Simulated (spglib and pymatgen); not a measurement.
**AlInI4 structure problem**

Space group P2₁/m (No. 11); a = 7.262 Å, b = 11.829 Å, c = 12.315 Å, α = γ = 90.00°, β = 95.96°

| atom | site | symmetry | x | y | z |
|---|---|---|---|---|---|
| Al | 2e | m | 0.2272 | 0.2500 | 0.4451 |
| Al | 2e | m | 0.5690 | 0.7500 | 0.0281 |
| In | 4f | 1 | 0.4057 | 0.0193 | 0.7056 |
| I | 2e | m | 0.1045 | 0.2500 | 0.6338 |
| I | 4f | 1 | 0.2301 | 0.0737 | 0.9463 |
| I | 2e | m | 0.5793 | 0.2500 | 0.4865 |
| I | 4f | 1 | 0.1201 | 0.0717 | 0.3422 |
| I | 2e | m | 0.6118 | 0.2500 | 0.1610 |
| I | 2e | m | 0.3377 | 0.7500 | 0.1724 |

**Question.** Compute the powder pattern for Cu Kα radiation (λ = 1.54184 Å).

**Answer.** Simulated powder pattern, Cu Kα, λ = 1.54184 Å (kinematic, ideal powder, no thermal factors, no anomalous dispersion; the 30 strongest lines at most, above 1 %, up to 2θ = 90°):

```
2θ (°)  d (Å)  I/Imax (%)             hkl
------  -----  ----------  --------------
12.25   7.223          21           (100)
13.57   6.525          18        (-1 0 1)
21.77   4.083          16           (003)
25.05   3.555          41           (122)
25.07   3.552          80        (-1 1 3)
25.74   3.461          86           (130)
25.79   3.454          77           (210)
26.16   3.406          34           (103)
26.44   3.371          49           (201)
26.53   3.360         100           (023)
26.89   3.315          39           (032)
27.12   3.288          61           (131)
27.25   3.273          26           (113)
27.34   3.263          21        (-2 0 2)
28.32   3.151          18        (-1 2 3)
29.00   3.079          21        (-1 3 2)
30.22   2.957          33           (040)
30.28   2.952          24           (123)
30.50   2.931          32        (-1 0 4)
30.53   2.928          39           (221)
31.31   2.857          67        (-2 2 2)
32.72   2.737          23           (140)
41.89   2.156          36           (233)
43.49   2.081          24           (035)
44.38   2.041          26  (-3 2 3)+(006)
45.29   2.002          15        (-3 3 2)
45.42   1.997          29        (-1 5 3)
45.85   1.979          16           (250)
46.04   1.971          19  (060)+(-2 5 1)
53.72   1.706          26           (163)
```

Coordinates from mp-571260 of the Materials Project (computed, not measured). By spglib and pymatgen, symprec 0.01 Å.
